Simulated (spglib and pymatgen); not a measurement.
# Pr₂Ta₂Cl₂O₇ structure problem

This cell was written in a non-standard basis with a shifted origin.

```
Pr2Ta2Cl2O7
1.0
   15.29201    -3.23229     0.14364
   -7.23578     3.55526    -0.10896
   -4.52748     3.10511     6.30216
Cl O Pr Ta
2 7 2 2
Direct
  0.22895   0.53837   0.21403
  0.87171   0.40657   0.34583
  0.00577   0.13762   0.61478
  0.55033   0.47247   0.27993
  0.47007   0.82008   0.93232
  0.72393   0.90230   0.85010
  0.63059   0.12486   0.62754
  0.09489   0.80732   0.94508
  0.37673   0.04264   0.70976
  0.85860   0.80755   0.94485
  0.24206   0.13739   0.61501
  0.51600   0.17403   0.57837
  0.58466   0.77091   0.98149
```

Q: What is the symmetry of this crystal? Give space group, standard cell and sites.

A: Monoclinic, point group 2/m, Pearson symbol mS26; the primitive cell holds 13 atoms. Sites, in one of the equivalent choices of origin:

Space group C2/m (No. 12); a = 15.631 Å, b = 3.965 Å, c = 6.974 Å, α = γ = 90.00°, β = 113.69°

```
atom  site  symmetry       x       y       z
----  ----  --------  ------  ------  ------
Pr      4i         m  0.1917  0.5000  0.1649
Ta      4i         m  0.0343  0.0000  0.7984
Cl      4i         m  0.3214  0.0000  0.4341
O       4i         m  0.4554  0.0000  0.1651
O       4i         m  0.0803  0.0000  0.1524
O       2c       2/m  0.5000  0.5000  0.5000
O       4i         m  0.3264  0.5000  0.0702
```

Coordinates from mp-559702 of the Materials Project (computed, not measured). Worked out with spglib and pymatgen to 0.01 Å.
